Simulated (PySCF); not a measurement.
Gas-phase reaction: Ga2F6 ⇌ 2 GaF + 4 F

Energies from PySCF, thermal terms from the rigid-rotor harmonic-oscillator model, ideal gas at 1 bar. † marks an energy on the PBE0/def2-TZVP geometry and frequencies; other levels use their own. Open shells (unrestricted): F (multiplicity 2); the rest are closed-shell singlets. Spin-orbit splitting is ignored; it lowers the true energy and changes the entropy of F. Ga: all electrons, no relativistic terms. Ga2F6: computed as isolated molecules; such fragments, hydroxides, amides, oligomers or adducts are transient or little studied in the gas.

PBE/def2-TZVP† gives ΔH°(298 K) = 1788 kJ.

What do M06-2X/def2-TZVP†, PBE0/def2-TZVP, PBE/def2-SVP give?

M06-2X/def2-TZVP†: 1857 kJ; PBE0/def2-TZVP: 1740 kJ; PBE/def2-SVP: 1865 kJ. For scale, ΔH°(298 K) is 1788 kJ at this level, 1774 kJ at ωB97M-V/def2-TZVP†, and runs from 1293 to 2136 kJ over the 18 levels computed.
